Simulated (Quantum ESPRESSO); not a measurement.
Field gradients of Rb$_{2}$LiYF$_{6}$ from PBE PAW (JTH datasets; density from pw.x of a modified build of Quantum ESPRESSO, gradients reconstructed from it by a script). The input of pw.x:

```
&CONTROL
  calculation = 'scf'
  prefix = 'x'
  pseudo_dir = './pseudo'
  outdir = './out'
  tprnfor = .true.
/
&SYSTEM
  ibrav = 0
  nat = 10
  ntyp = 4
  ecutwfc = 45
  ecutrho = 180
  occupations = 'fixed'
  nbnd = 41
/
&ELECTRONS
  conv_thr = 1e-11
/
ATOMIC_SPECIES
Rb 85.468 Rb.GGA_PBE-JTH.UPF
Li 6.940 Li.GGA_PBE-JTH.UPF
Y 88.906 Y.GGA_PBE-JTH.UPF
F 18.998 F.GGA_PBE-JTH.UPF
CELL_PARAMETERS angstrom
    0.000000000000     4.400191250000     4.269492500000
    4.400191250000     0.000000000000     4.269492500000
    4.400191250000     4.400191250000     0.000000000000
ATOMIC_POSITIONS crystal
Rb     0.750000000000     0.750000000000     0.750000000000
Rb     0.250000000000     0.250000000000     0.250000000000
Li     0.500000000000     0.500000000000     0.500000000000
Y     -0.000000000000    -0.000000000000     0.000000000000
F      0.751834049900     0.248165950100     0.248165950100
F      0.248165950100     0.751834049900     0.751834049900
F      0.248165950100     0.751834049900     0.248165950100
F      0.751834049900     0.248165950100     0.751834049900
F      0.255634058100     0.255634058100     0.744365941900
F      0.744365941900     0.744365941900     0.255634058100
K_POINTS automatic
5 5 5 0 0 0
```
The cell was made here from a computed Materials Project entry: strained by -2 % along the cube axis and by +1 % across it, atoms relaxed (PBE without dispersion, pw.x of Quantum ESPRESSO, symmetry kept). The parent is Rb2LiYF6 in Fm-3m; whether this form has been observed was not checked. Stability against distortions was not tested. The run has no spin polarisation.

Vzz is the sum of three terms, each taken along its main axis: the smooth valence density, the ions (nucleus and frozen core) with the augmentation charges of all other spheres, and the all-electron minus smooth density in the atom's own sphere. The split hangs on the datasets.  Cores are frozen. Against all-electron runs on small test molecules, this scheme's |Vzz| missed by −6 to +4 % (−29 % in KF) on F.

```tsv
site	smooth valence density	ions and other spheres	own sphere	Vzz (a.u.)
F1 (atoms 5, 6, 7, 8)	-0.240	0.278	…	…
F2 (atoms 9, 10)	-0.252	0.294	…	…
```

Some entries are withheld; supply them.


- F1 (atoms 5, 6, 7, 8), own sphere: 0.129
- F1 (atoms 5, 6, 7, 8), Vzz (a.u.): 0.167
- F2 (atoms 9, 10), own sphere: 0.148
- F2 (atoms 9, 10), Vzz (a.u.): 0.190
